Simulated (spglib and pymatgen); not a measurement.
## DyVB4 in Pbam

```cif
data_B16Dy4V4
_chemical_formula_sum 'Dy4 V4 B16'
_space_group_name_H-M_alt 'Pbam'
_space_group_IT_number 55
_space_group_name_Hall '-P 2 2ab'
_cell_length_a 6.00002
_cell_length_b 11.61535
_cell_length_c 3.43663
_cell_angle_alpha 90.000
_cell_angle_beta 90.000
_cell_angle_gamma 90.000
loop_
_atom_site_label
_atom_site_type_symbol
_atom_site_symmetry_multiplicity
_atom_site_Wyckoff_symbol
_atom_site_fract_x
_atom_site_fract_y
_atom_site_fract_z
_atom_site_occupancy
Dy1 Dy 4 g 0.12429 0.15148 0.00000 1
V1 V 4 g 0.12715 0.41709 0.00000 1
B1 B 4 h 0.28605 0.31456 0.50000 1
B2 B 4 h 0.36378 0.46757 0.50000 1
B3 B 4 h 0.38534 0.04744 0.50000 1
B4 B 4 h 0.47698 0.19197 0.50000 1
```

Problem. Do the factor-group analysis of the Γ-point phonons.

Solution. Point group mmm, 24 atoms in the primitive cell, 72 modes. Γ = 12Ag + 12B1g + 6B2g + 6B3g + 6Au + 6B1u + 12B2u + 12B3u. Acoustic: B1u + B2u + B3u. IR active: 5B1u + 11B2u + 11B3u. Raman active: 12Ag + 12B1g + 6B2g + 6B3g. Silent: 6Au. (Labels as in phonopy's character tables, standard setting.)

Structure: Materials Project mp-1191899, relaxed with DFT. Analysis: spglib and pymatgen, 0.01 Å.
